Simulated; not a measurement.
# Band edges and screening of 1T-MSTe layers

How do lattice constant, gap, band edges against the vacuum and out-of-plane screening change with the metal?

How it was computed: unnamed code, plane waves with PAW datasets (the program's set soft_2), PBE with D3(BJ) or D4 dispersion as listed, spin-polarised where a moment is listed. Cell and atoms are relaxed, then single points with 18 Å of vacuum and a dipole correction give the bands along the symmetry path and the vacuum levels; the slope of the dipole p over the fields up to 0.1 V/Å along the normal (atoms held, so electronic screening alone; stronger fields, where run, are left out of the fit) is quoted as p/(ε₀AE), the thickness of a perfect conductor with the same dipole.

What came out:

| layer | upper / lower face | dispersion | moment (μB a cell) | a (Å) | gap (eV) | ionisation energy (eV) | affinity (eV) | work function (eV) | vacuum step (eV) | outer atoms apart (Å) | equivalent conductor (Å) |
| --- | --- | --- | --- | --- | --- | --- | --- | --- | --- | --- | --- |
| 1T-CrSTe | S / Te | D3 | 2.5 | 3.44 | none | - | - | 5.61 | +0.86 | 3.09 | 5.47 |
| 1T-MnSTe | S / Te | D3 | 3.0 | 3.48 | none | - | - | 5.42 | +1.12 | 2.93 | 5.33 |
| 1T-SiSTe | S / Te | D3 | - | 3.49 | none | - | - | 4.93 | +0.68 | 3.02 | 5.37 |
| 1T-PdSTe | S / Te | D3 | - | 3.74 | 0.30 | 6.07 | 5.77 | - | +1.51 | 2.67 | 5.09 |
| 1T-HfSTe | S / Te | D3 | - | 3.76 | none | - | - | 4.72 | +0.12 | 3.22 | 5.38 |
| 1T-PtSTe | S / Te | D3 | - | 3.76 | 0.87 | 6.26 | 5.40 | - | +1.52 | 2.66 | 5.03 |
| 1T-PbSTe | S / Te | D3 | - | 3.77 | none | - | - | 5.95 | +0.77 | 4.05 | 6.35 |
| 1T-SnSTe | S / Te | D3 | - | 3.85 | none | - | - | 5.45 | +0.69 | 3.33 | 5.56 |

**Reading.** The rows are sorted by lattice constant, from 3.44 Å (1T-CrSTe) to 3.85 Å (1T-SnSTe). 2 of the 8 layers have a gap over 0.05 eV, from 0.30 eV (1T-PdSTe) to 0.87 eV (1T-PtSTe). The equivalent conductor thickness less the distance between the outer atoms runs from +2.2 to +2.4 Å. Ionisation energies on the upper face run from 6.07 eV (1T-PdSTe) to 6.26 eV (1T-PtSTe). The work functions of the gapless layers run from 4.72 eV (1T-HfSTe) to 5.95 eV (1T-PbSTe). Layers without a mirror or inversion between their faces carry a dipole and a step between the vacuum levels, largest in 1T-PtSTe, 1.52 eV. 1T-CrSTe and 1T-MnSTe keep a moment.

Caveats: PBE gaps usually lie under quasiparticle gaps, and spin-orbit coupling and excitons are left out. The layers are built from prototypes, and no phonons were run to test their stability; OH-capped layers and open-shell layers run without spin are not listed. In the rows with elements from Sb on, spin-orbit coupling can change gaps by tenths of an eV. Edges and work functions are for the upper face; the vacuum step is the upper vacuum level less the lower. Spin-polarised layers come from one ferromagnetic start in the smallest cell, without a Hubbard term, so a missing gap can be the functional's fault. The table is a selection: not every member that was run is listed.

Wall times in the study that this comes from, which may hold more runs than are used here (3 atoms, cutoff 420 eV), on shared hosts:

| run | level | formula | k-mesh | hardware | runs | wall time |
| --- | --- | --- | --- | --- | --- | --- |
| cell relaxation | PBE-D3(BJ), spin-polarised | CrTeS; MnTeS | 12×12×1 | 2 threads of Intel Xeon 6975P-C (Granite Rapids) | 2 | 77 s to 2 min each |
| SCF, bands and DOS | PBE-D3(BJ), spin-polarised | CrTeS; MnTeS | 18×18×1 | 2 threads of Intel Xeon 6975P-C (Granite Rapids) | 2 | 17 to 20 s each |
| SCF and bands | PBE-D3(BJ), spin-polarised | CrTeS; MnTeS | 18×18×1 | 2 threads of Intel Xeon 6975P-C (Granite Rapids) | 4 | 17 to 19 s each |
| cell relaxation | PBE-D3(BJ) | various | 12×12×1 | 2 threads of Arm Neoverse V2 | 4 | 45 to 91 s each |
| SCF, bands and DOS | PBE-D3(BJ) | various | 12×12×1 to 18×18×1 | 2 threads of Arm Neoverse V2 | 4 | 11 to 17 s each |
| SCF and bands | PBE-D3(BJ) | various | 12×12×1 to 18×18×1 | 2 threads of Arm Neoverse V2 | 8 | 10 to 17 s each |
| cell relaxation | PBE-D3(BJ) | TePdS | 12×12×1 | 2 threads of Arm Neoverse V1 | 1 | 81 s |
| SCF, bands and DOS | PBE-D3(BJ) | TePdS | 12×12×1 | 2 threads of Arm Neoverse V1 | 1 | 14 s |
| SCF and bands | PBE-D3(BJ) | TePdS | 12×12×1 | 2 threads of Arm Neoverse V1 | 2 | 15 s each |
| cell relaxation | PBE-D3(BJ) | TePbS | 12×12×1 | 2 threads of Intel Xeon 6975P-C (Granite Rapids) | 1 | 50 s |
| SCF, bands and DOS | PBE-D3(BJ) | TePbS | 18×18×1 | 2 threads of Intel Xeon 6975P-C (Granite Rapids) | 1 | 10 s |
| SCF and bands | PBE-D3(BJ) | TePbS | 18×18×1 | 2 threads of Intel Xeon 6975P-C (Granite Rapids) | 2 | 10 s each |
